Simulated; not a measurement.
# Stack of 2H-MoS2 under 2H-WSSe, unshifted in a perpendicular field, part 2 of 2

Wanted: the out-of-plane response of the stack of 2H-MoS2 under 2H-WSSe, unshifted. A positive field points along +c.

Plane-wave DFT, PBE-D3(BJ), built-in PAW (the session's first sound run).

So far. Step 11 (Relaxing in the field, field -0.1 V/Å): The dipole is -0.0839 e·Å, -0.0515 e·Å from its value without field, and the gap on the mesh 0.882 eV. Step 12 (Response, atoms relaxed): The induced dipole is that of a conductor 10.61 Å thick.

## Step 13: With spin-orbit coupling, k-mesh 12×12×1

This step: plane-wave DFT, PBE, fully relativistic PAW with spin-orbit coupling.

Heavy atoms split their bands by spin-orbit coupling, so this run uses fully relativistic files and two-component states.

input.yaml reads:

```yaml
crystal:
  lattice:
    - [3.1855608248, 0.0, 0.0]
    - [-1.5927804124, 2.7587765996, 0.0]
    - [0.0, 0.0, 27.9789332423]
  atoms:
    - { symbol: S, position: [0.3333333333, 0.6666666667, 0.3216705913] }
    - { symbol: Mo, position: [0.0, 0.0, 0.3773158413] }
    - { symbol: S, position: [0.3333333333, 0.6666666667, 0.4328910031] }
    - { symbol: Se, position: [0.3333333333, 0.6666666667, 0.5608615798] }
    - { symbol: W, position: [0.0, 0.0, 0.6227357962] }
    - { symbol: S, position: [0.3333333333, 0.6666666667, 0.6783294087] }
kpoints:
  mp_grid: { grid: [12, 12, 1] }
  band_path:
    path: [[0, 0, 0], [0.5, 0, 0], [0.33333333, 0.33333333, 0], [0, 0, 0]]
    npoints: 16
hamiltonian:
  xc: pbe
  pseudopotentials: { kind: paw_fr }
magnetization:
  noncollinear: true
  spin_orbit: true
scf:
  occupations: { method: fermi_dirac, width: 0.05 }
  convergence: { dr2_threshold: 1.0e-09 }
efield:
  axis: 3
  dipole_correction: true
  ramp_position: 0.97
  ramp_width: 0.06
  amplitude: 0
output:
  write_potential: true
  write_density: true
  volumetric_format: npy
```

Started as:

```
dft run input.yaml --threads 4 --pin off --max-ram 6144MiB --backend cpu --events-out ev --progress --plain --runs-dir out
```

Run time: 65 s. Hardware: 4 threads of Intel Xeon 6975P-C (Granite Rapids), shared host; peak memory 2.1 GiB.

This step gave:

```yaml
dipole_along_the_normal: -0.03238 e·Å
gap_along_the_path: 0.5298 eV
smallest_direct_gap_along_the_path: 0.5298 eV
step_between_the_vacuum_levels: 0.6667 eV
ionisation_energy_upper_face: 5.516 eV
electron_affinity_upper_face: 4.986 eV
ionisation_energy_lower_face: 4.849 eV
gap_the_smaller_of_path_and_mesh: 0.5298 eV
```

Electronic bands along the path, in eV, zero at the Fermi level of the run, which the smearing sets inside the gap:

| point | band 59 | band 60 | band 61 | band 62 | band 63 | band 64 | band 65 | band 66 |
| --- | --- | --- | --- | --- | --- | --- | --- | --- |
| Γ | -1.27 | -1.27 | -0.60 | -0.60 | 1.36 | 1.36 | 1.44 | 1.44 |
| halfway | -1.88 | -1.82 | -1.34 | -1.31 | 0.79 | 0.81 | 1.01 | 1.01 |
| M | -1.52 | -1.52 | -1.20 | -1.20 | 0.87 | 0.87 | 1.39 | 1.39 |
| halfway | -1.74 | -1.62 | -0.98 | -0.64 | 0.73 | 0.78 | 1.60 | 1.75 |
| K | -1.45 | -1.30 | -0.66 | -0.25 | 0.28 | 0.28 | 1.45 | 1.50 |
| halfway | -1.88 | -1.76 | -1.27 | -1.04 | 0.54 | 0.61 | 1.07 | 1.08 |
| Γ | -1.27 | -1.27 | -0.60 | -0.60 | 1.36 | 1.36 | 1.44 | 1.44 |

The gap is 0.53 eV, with the valence edge 5.52 eV and the conduction edge 4.99 eV under the upper vacuum level.

## Step 14: With spin-orbit coupling, k-mesh 12×12×1, field -0.2 V/Å

The same in a field along the normal.

Edit input.yaml of step 13 so:

```diff
@@ -14,5 +14,3 @@
   mp_grid: { grid: [12, 12, 1] }
-  band_path:
-    path: [[0, 0, 0], [0.5, 0, 0], [0.33333333, 0.33333333, 0], [0, 0, 0]]
-    npoints: 16
+  band_path: { path: [[0, 0, 0], [0.12, 0, 0]], npoints: 24 }
 hamiltonian:
@@ -31,3 +29,3 @@
   ramp_width: 0.06
-  amplitude: 0
+  amplitude: -0.2
 output:
```

Elapsed: 48 s, on 4 threads; peak memory 2.1 GiB.

Numbers from this step:

- dipole along the normal: -0.1353 e·Å
- gap along the path: 2.006 eV
- smallest direct gap along the path: 2.139 eV
- gap, the smaller of path and mesh: 0.7976 eV

The dipole is -0.135 e·Å, and the gap 0.798 eV.

## Step 15: Spin splitting near the zone centre

This step: plane-wave DFT, PBE, fully relativistic PAW with spin-orbit coupling; spin splitting near the zone centre.

Levels that meet at the zone centre are followed outwards; a split that grows in proportion to k gives the Rashba parameter as ΔE/2k.

Numbers from this step:

```yaml
largest_split_over_2k_that_stays_linear_in_k: 0.6132 eV Å
```

Groups of levels that meet at the zone centre and whose split, tested at two k, grows in proportion to k or stays under 1 meV; groups that fail this test are left out. Spin splitting, by row:

| level at the first point (eV from the Fermi level) | states | split at k = 0.034 1/A (eV) | split over 2k (eV Å) |
| --- | --- | --- | --- |
| -1.854 | 2 | 0.0419 | 0.6132 |
| -1.184 | 2 | 0.0085 | 0.1244 |
| -0.7168 | 2 | 0.0039 | 0.05708 |
| 1.572 | 2 | 1.00e-4 | 0 |

## Step 16: A changed input: efield.ramp_width = 0.04 and efield.amplitude = 0.2

This step: plane-wave DFT, PBE-D3(BJ), built-in PAW.

A run with a changed input: it repeats the earlier run at 0.03 V/Å with efield.ramp_width from 0.06 to 0.04 and efield.amplitude from 0.03 to 0.2.

input.yaml, the sections that differ from step 14:

```yaml
kpoints:
  mp_grid: { grid: [18, 18, 1] }
  band_path:
    path: [[0, 0, 0], [0.5, 0, 0], [0.33333333, 0.33333333, 0], [0, 0, 0]]
    npoints: 16
hamiltonian:
  xc: pbe
  dispersion: d3bj
scf:
  occupations: { method: fermi_dirac, width: 0.05 }
  convergence: { dr2_threshold: 1.0e-10 }
efield:
  axis: 3
  dipole_correction: true
  ramp_position: 0.97
  ramp_width: 0.04
  amplitude: 0.2
# crystal, output: as in step 14
# magnetization: removed
```

Elapsed: 16 s, on 4 threads; peak memory 0.85 GiB; 63 s of CPU time.

This step gave:

```yaml
energy_at_zero_smearing: -23522.9303 eV
dipole_along_the_normal: 0.07080 e·Å
gap_along_the_path: 0.4859 eV
smallest_direct_gap_along_the_path: 0.4859 eV
gap_the_smaller_of_path_and_mesh: 0.4859 eV
```

Electronic bands along the path, in eV, zero at the Fermi level of the run, which the smearing sets inside the gap:

| point | band 28 | band 29 | band 30 | band 31 | band 32 | band 33 | band 34 | band 35 |
| --- | --- | --- | --- | --- | --- | --- | --- | --- |
| Γ | -1.36 | -1.36 | -1.29 | -0.44 | 1.35 | 1.35 | 1.62 | 1.62 |
| halfway | -2.19 | -1.88 | -1.69 | -1.14 | 0.77 | 0.96 | 1.43 | 1.92 |
| M | -2.40 | -1.98 | -1.19 | -1.10 | 0.83 | 1.34 | 2.39 | 2.66 |
| halfway | -2.93 | -2.47 | -1.72 | -0.59 | 0.71 | 1.63 | 2.09 | 2.29 |
| K | -3.53 | -2.66 | -1.43 | -0.25 | 0.24 | 1.66 | 1.73 | 2.13 |
| halfway | -2.26 | -2.20 | -1.64 | -0.95 | 0.54 | 1.06 | 1.21 | 1.63 |
| Γ | -1.36 | -1.36 | -1.29 | -0.44 | 1.35 | 1.35 | 1.62 | 1.62 |

| quantity | this run | earlier run | difference |
| --- | --- | --- | --- |
| dipole along the normal (e·Å) | 0.07080 | -0.01701 | 0.088 |
| gap along the path (eV) | 0.4859 | 0.7076 | -0.22 |
| smallest direct gap along the path (eV) | 0.4859 | 0.7076 | -0.22 |

The applied field differs, and the slope found earlier predicts a dipole of 0.0705 e·Å; this run gives 0.0708 e·Å, in line with it.

Besides the dipole, what moves beyond 0.01 in its unit (for the dipole 0.5 % and 5e-5 e·Å): gap along the path (-0.222 eV) and smallest direct gap along the path (-0.222 eV).

## Step 17: The same run with other settings

This step: plane-wave DFT, PBE-D3(BJ), built-in PAW, but for the change named below.

Another changed input: it repeats the earlier run at 0.03 V/Å with hamiltonian.xc from pbe to revpbe, scf.mixing.algorithm to broyden, scf.mixing.beta to 0.9, scf.mixing.ndim to 2 and scf.lower_state_search to light.

Edit input.yaml of step 16 so:

```diff
@@ -18,3 +18,3 @@
 hamiltonian:
-  xc: pbe
+  xc: revpbe
   dispersion: d3bj
@@ -23,2 +23,4 @@
   convergence: { dr2_threshold: 1.0e-10 }
+  mixing: { algorithm: broyden, beta: 0.9, ndim: 2 }
+  lower_state_search: light
 efield:
@@ -27,4 +29,4 @@
   ramp_position: 0.97
-  ramp_width: 0.04
-  amplitude: 0.2
+  ramp_width: 0.06
+  amplitude: 0.03
 output:
```

It took 82 s on 4 threads; peak memory 1.1 GiB; 5.2 min of CPU time.

Numbers from this step:

* dipole along the normal: -0.01778 e·Å
* gap along the path: 0.6878 eV
* smallest direct gap along the path: 0.6878 eV
* gap, the smaller of path and mesh: 0.6878 eV

Electronic bands along the path, in eV, zero at the Fermi level of the run, which the smearing sets inside the gap:

| point | band 28 | band 29 | band 30 | band 31 | band 32 | band 33 | band 34 | band 35 |
| --- | --- | --- | --- | --- | --- | --- | --- | --- |
| Γ | -1.46 | -1.46 | -1.22 | -0.55 | 1.45 | 1.45 | 1.71 | 1.71 |
| halfway | -2.16 | -1.90 | -1.79 | -1.26 | 0.88 | 1.06 | 1.52 | 1.88 |
| M | -2.31 | -1.90 | -1.30 | -1.22 | 0.93 | 1.44 | 2.49 | 2.56 |
| halfway | -3.04 | -2.57 | -1.62 | -0.70 | 0.81 | 1.73 | 2.18 | 2.23 |
| K | -3.48 | -2.77 | -1.32 | -0.35 | 0.34 | 1.63 | 1.78 | 2.23 |
| halfway | -2.37 | -2.11 | -1.73 | -1.06 | 0.65 | 1.15 | 1.31 | 1.59 |
| Γ | -1.46 | -1.46 | -1.22 | -0.55 | 1.45 | 1.45 | 1.71 | 1.71 |

| quantity | this run | earlier run | difference |
| --- | --- | --- | --- |
| dipole along the normal (e·Å) | -0.01778 | -0.01701 | -7.7e-4 |
| gap along the path (eV) | 0.6878 | 0.7076 | -0.020 |
| smallest direct gap along the path (eV) | 0.6878 | 0.7076 | -0.020 |

What moves beyond 0.01 in its unit (for the dipole 0.5 % and 5e-5 e·Å): dipole along the normal (-0.000772 e·Å), gap along the path (-0.0198 eV) and smallest direct gap along the path (-0.0198 eV).

## Step 18: What came out

* gap without field: 0.748 eV
* ionisation energy, upper face: 5.73 eV
* electron affinity, upper face: 4.98 eV
* step between the vacuum levels: 0.668 eV
* equivalent conductor thickness, atoms held: 10.6 Å
* equivalent conductor thickness, atoms relaxed: 10.6 Å
* largest split over 2k that stays linear in k at -0.2 V/Å: 0.613 eV Å

**Reading.** The induced dipole equals that of a perfect conductor 10.59 Å thick, while the outer atoms lie 9.98 Å apart; an out-of-plane ε follows only once a thickness t is chosen, by 1 − 1/ε = 10.59 Å / t. The two faces differ: the vacuum level above lies 0.67 eV higher than the one below. The gap goes from 0.75 eV to 1.09 eV at -0.25 V/Å. With the field reversed the gap is 0.42 eV at 0.25 V/Å. Semilocal functionals give gaps that are too small, and excitons are not included. The field series itself is without spin-orbit coupling.

[Logs are printed without paths, hosts, clocks, repeated set-up lines and the standing remarks that a program may print on its own settings, such as how far it seeks lower states.]

[Hosts, paths, dates, database ids (printed as entryN), source tags and the programs' standing remarks are cut or masked in the printed files.]

[Maps of the electrostatic potential energy from the program leave out the sawtooth potential of an applied field or a dipole correction, so their vacuum need not be flat; planar profiles and work functions include it.]
